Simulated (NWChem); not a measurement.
Species: C2H9AlO; SMILES of its parts O.[CH3][AlH][CH3]

```xyz
13

Al    -0.1509     0.1249     0.4682
H      0.2552    -0.0150     2.0256
C     -0.1563     1.9304    -0.3181
H      0.7263     2.5247    -0.0269
H     -1.0407     2.4993     0.0195
H     -0.1952     1.9125    -1.4207
C     -1.3816    -1.2443    -0.2654
H     -1.3779    -1.2861    -1.3696
H     -2.4223    -1.0102     0.0214
H     -1.1899    -2.2657     0.1091
O      1.5984    -0.7075    -0.2232
H      1.4380    -1.5529    -0.6641
H      2.2084    -0.8867     0.5049
```
Atoms are numbered in this order, from 1.

Computed with NWChem. Pople sets run with spherical d functions. Medium grid unless said otherwise, to which SCAN and Minnesota functionals are sensitive. The geometry was optimised at PBE0/def2-SVP. B3LYP is NWChem's, with the RPA form of VWN correlation.

Order these by “dipole (D)”, lowest first: PBE/6-31G*; MN15/6-31G*; B3LYP/6-31G*.

PBE/6-31G* (4.23), B3LYP/6-31G* (4.30), MN15/6-31G* (4.39)
